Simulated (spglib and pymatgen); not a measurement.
Space group I-43m (No. 217); a = 9.617 Å, b = 9.617 Å, c = 9.617 Å, α = 90.00°, β = 90.00°, γ = 90.00°

```
atom  site  symmetry       x       y       z
----  ----  --------  ------  ------  ------
Ti      2a      -43m  0.0000  0.0000  0.0000
Ti      8c       .3m  0.1838  0.1838  0.1838
Re     24g       ..m  0.1408  0.1408  0.4588
Re     24g       ..m  0.0913  0.0913  0.7159
```

Primitive lattice vectors (Å):
```
-4.8084   4.8084   4.8084
 4.8084  -4.8084   4.8084
 4.8084   4.8084  -4.8084
```

Question: Give the reciprocal lattice vectors (with 2π) and the volume of the Brillouin zone.

Answer: rows in 1/Å:
```
0.0000  0.6533  0.6533
0.6533  0.0000  0.6533
0.6533  0.6533  0.0000
```

Zone volume 0.5578 Å⁻³.

Question: How many irreducible k-points remain of a Γ-centred 7×7×7 mesh, with time reversal?

Answer: 20 of 343.

Structure: Materials Project mp-518, relaxed with DFT. Analysis: spglib and pymatgen, 0.01 Å.
